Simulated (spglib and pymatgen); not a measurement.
Space group Pbam (No. 55); a = 6.9807 Å, b = 28.7791 Å, c = 2.7775 Å, α = β = γ = 90.00°

| atom | site | symmetry | x | y | z |
|---|---|---|---|---|---|
| Zn | 4h | ..m | 0.3762 | 0.4286 | 0.5000 |
| Zn | 4h | ..m | 0.3621 | 0.2839 | 0.5000 |
| Zn | 4h | ..m | 0.3170 | 0.0078 | 0.5000 |
| Zn | 4h | ..m | 0.1316 | 0.3568 | 0.5000 |
| Zn | 4h | ..m | 0.2544 | 0.1008 | 0.5000 |
| Zn | 4h | ..m | 0.2304 | 0.1992 | 0.5000 |
| Pt | 4g | ..m | 0.0372 | 0.4326 | 0.0000 |
| Pt | 4g | ..m | 0.0408 | 0.2810 | 0.0000 |
| Pt | 4g | ..m | 0.4956 | 0.3558 | 0.0000 |
| Pt | 2a | ..2/m | 0.0000 | 0.0000 | 0.0000 |

Question: How many optical modes are there at Γ, of which symmetry, and which show in IR and Raman spectra?

Answer: Point group mmm, 38 atoms in the primitive cell, 114 modes. Γ = 18Ag + 18B1g + 9B2g + 9B3g + 10Au + 10B1u + 20B2u + 20B3u. Acoustic: B1u + B2u + B3u. IR active: 9B1u + 19B2u + 19B3u. Raman active: 18Ag + 18B1g + 9B2g + 9B3g. Silent: 10Au. (Labels as in phonopy's character tables, standard setting.)

Question: Can this crystal be polar, piezoelectric or chiral, and how many independent tensor components has it?

Answer: 
- Point group = mmm
- Centre of inversion = yes
- Chiral (Sohncke) group = no
- Spontaneous polarisation = forbidden
- Dielectric tensor = 3 independent; non-zero ε11, ε22, ε33
- Piezoelectric tensor = all zero
- Elastic tensor = 9 independent; non-zero C11, C12, C13, C22, C23, C33, C44, C55, C66

(Cartesian frame: a along x, b in the xy plane; Voigt indices.)

The structure is the DFT-relaxed one (GGA, GGA+U or r2SCAN) of Materials Project entry mp-30857. By spglib and pymatgen, symprec 0.01 Å.
